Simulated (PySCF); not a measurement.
HNa, charge +1, doublet, at a GFN2-xTB geometry (such geometries of metal compounds can be far from the true shape) (a state made from the parent by changing its charge; the spin is typed, not shown lowest). Base run: WB97X/6-311G** in PySCF.

Geometry (Å):
```xyz
2

Na     0.0000     0.0000    -0.2022
H      0.0000     0.0000     2.2243
```
Charge +1, spin multiplicity 2.
Orbitals are unrestricted.
All else is at PySCF's defaults.
Base energy -162.57447 Eh.

Variants of this job, named by their change:

```csv
change,ΔE vs base (µEh),grid points,electrons on the grid
base,0.0,27912,11.00000
"grids.atom_grid = (99, 590)",-1.2,61576,11.00000
grids.becke_scheme = stratmann,0.1,27912,11.00000
small_rho_cutoff = 0,0.0,27912,11.00000
"grids.atom_grid = (75, 302)",-2.3,27912,11.00000
grids.level = 2,-9.0,16688,11.00000
"grids.atom_grid = (30, 110)",-1833,4896,11.00018
grids.radi_method = gauss_chebyshev,-0.3,26696,11.00000
grids.level = 5,-1.2,64144,11.00000
"grids.atom_grid = (150, 974)",-1.1,153520,11.00000
grids.prune = dft.gen_grid.sg1_prune,-23.1,10376,10.99999
```

Open shells are given as the SCF converged; they aren't shown to be the lowest states, and a large step between rows can be another state.
